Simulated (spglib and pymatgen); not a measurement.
Simulated powder pattern, Cu Kα, λ = 1.54184 Å (kinematic, ideal powder, no thermal factors, no anomalous dispersion; the 14 strongest lines at most, above 1 %, up to 2θ = 90°):

```json
[
 {"2θ (°)": "23.18", "I/Imax (%)": "92"},
 {"2θ (°)": "25.37", "I/Imax (%)": "78"},
 {"2θ (°)": "25.77", "I/Imax (%)": "53"},
 {"2θ (°)": "26.19", "I/Imax (%)": "55"},
 {"2θ (°)": "28.86", "I/Imax (%)": "72"},
 {"2θ (°)": "29.96", "I/Imax (%)": "61"},
 {"2θ (°)": "29.97", "I/Imax (%)": "100"},
 {"2θ (°)": "33.99", "I/Imax (%)": "48"},
 {"2θ (°)": "34.64", "I/Imax (%)": "85"},
 {"2θ (°)": "35.25", "I/Imax (%)": "43"},
 {"2θ (°)": "36.47", "I/Imax (%)": "60"},
 {"2θ (°)": "41.28", "I/Imax (%)": "45"},
 {"2θ (°)": "41.55", "I/Imax (%)": "91"},
 {"2θ (°)": "44.47", "I/Imax (%)": "71"}
]
```

To which candidate does the pattern belong?
A) Yb2PbSe4, Pnma (No. 62), a = 13.8385 Å, b = 4.0747 Å, c = 13.8308 Å, α = β = γ = 90.00°
B) YbHgPb, P6₃/mmc (No. 194), a = b = 5.1248 Å, c = 7.3821 Å, α = β = 90.00°, γ = 120.00°
C) YbTlSe2, R-3m, hexagonal axes (No. 166), a = b = 4.2636 Å, c = 21.2939 Å, α = β = 90.00°, γ = 120.00°
D) YbZnPb, P6₃mc (No. 186), a = b = 4.7557 Å, c = 7.5782 Å, α = β = 90.00°, γ = 120.00°

A, Yb2PbSe4, Pnma (No. 62), a = 13.8385 Å, b = 4.0747 Å, c = 13.8308 Å, α = β = γ = 90.00°

Other candidates: YbZnPb, DFT-relaxed, Materials Project mp-1077097; YbHgPb, DFT-relaxed, Materials Project mp-571493; YbTlSe2, DFT-relaxed, Materials Project mp-570118.

Coordinates from mp-1194123 of the Materials Project (computed, not measured). Analysis: spglib and pymatgen, 0.01 Å.
